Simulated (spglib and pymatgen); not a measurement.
Total pair distribution g(r) of the ideal crystal, all pairs weighted alike, broadened by a Gaussian of σ = 0.08 Å:

(r (Å), g(r)): (1.6, 0.00); (1.7, 0.02); (1.8, 0.41); (1.9, 1.99); (2.0, 2.03); (2.1, 0.44); (2.2, 0.02); (2.3, 0.00); (2.4, 0.00); (2.5, 0.00); (2.6, 0.00); (2.7, 0.04); (2.8, 0.51); (2.9, 1.75); (3.0, 2.12); (3.1, 2.62); (3.2, 2.77); (3.3, 1.26); (3.4, 0.43); (3.5, 0.30); (3.6, 0.39); (3.7, 0.83); (3.8, 1.37); (3.9, 1.54); (4.0, 1.47); (4.1, 1.15); (4.2, 0.78); (4.3, 0.79); (4.4, 1.09); (4.5, 1.31); (4.6, 1.04); (4.7, 0.75); (4.8, 0.78); (4.9, 0.85); (5.0, 0.87); (5.1, 1.00); (5.2, 0.79); (5.3, 0.61); (5.4, 0.63); (5.5, 0.72); (5.6, 0.91); (5.7, 0.87); (5.8, 0.74); (5.9, 0.87); (6.0, 1.22)

### Question
To which candidate does the pair distribution belong?
(A) CsTlO2, P6₃/mmc (No. 194), a = b = 3.5572 Å, c = 13.3865 Å, α = β = 90.00°, γ = 120.00°
(B) Cs4HfO4, P2₁/c (No. 14), a = 11.8026 Å, b = 7.3730 Å, c = 11.7833 Å, α = γ = 90.00°, β = 111.72°
(C) CsHO, P2₁2₁2₁ (No. 19), a = 4.4128 Å, b = 4.4686 Å, c = 13.1894 Å, α = β = γ = 90.00°
(D) Sr2HfO4, I4/mmm (No. 139), a = b = 4.0785 Å, c = 12.7458 Å, α = β = γ = 90.00°

### Answer
B, Cs4HfO4, P2₁/c (No. 14), a = 11.8026 Å, b = 7.3730 Å, c = 11.7833 Å, α = γ = 90.00°, β = 111.72°

Other candidates: Sr2HfO4, DFT-relaxed, Materials Project mp-768305; CsTlO2, DFT-relaxed, Materials Project mp-1178388; CsHO, DFT-relaxed, Materials Project mp-642682.

Coordinates from mp-771139 of the Materials Project (computed, not measured). Worked out with spglib and pymatgen to 0.01 Å.
